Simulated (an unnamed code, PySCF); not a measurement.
Two conformers of C3H8O2 (SMILES COCCO), B3LYP-D3(BJ)/def2-TZVP minima.
Conformer 1 (charge 0, multiplicity 1):
| atom | x (Å) | y (Å) | z (Å) |
|---|---|---|---|
| C | 1.9261 | 0.4464 | 0.1350 |
| O | 0.5315 | 0.6318 | 0.2436 |
| C | -0.1951 | -0.5845 | 0.2869 |
| C | -1.6660 | -0.2330 | 0.2680 |
| O | -2.0256 | 0.4579 | -0.9170 |
| H | 2.3844 | 1.4334 | 0.0995 |
| H | 2.3236 | -0.1020 | 0.9982 |
| H | 2.1854 | -0.1042 | -0.7778 |
| H | 0.0556 | -1.2029 | -0.5856 |
| H | 0.0529 | -1.1500 | 1.1964 |
| H | -1.9061 | 0.3628 | 1.1576 |
| H | -2.2630 | -1.1457 | 0.2974 |
| H | -1.4035 | 1.1899 | -1.0106 |
Conformer 2 (charge 0, multiplicity 1):
```xyz
13

C     -2.119    -0.052    -0.020
O     -0.926     0.541     0.444
C      0.217    -0.246     0.190
C      1.428     0.474     0.760
O      2.623    -0.267     0.551
H     -2.935     0.627     0.222
H     -2.300    -1.019     0.466
H     -2.092    -0.208    -1.106
H      0.345    -0.399    -0.894
H      0.123    -1.238     0.654
H      1.317     0.579     1.839
H      1.493     1.479     0.330
H      2.825    -0.272    -0.390
```

No zero-point or thermal terms.

Run with the unnamed code with Gaussian orbitals; PySCF for the dispersion terms. Each number belongs to the level named beside it.

Q: What is the computed electronic energy of conformer 2 less that of conformer 1 (PBE-D3(BJ)/def2-TZVPP)?

A: 121 meV
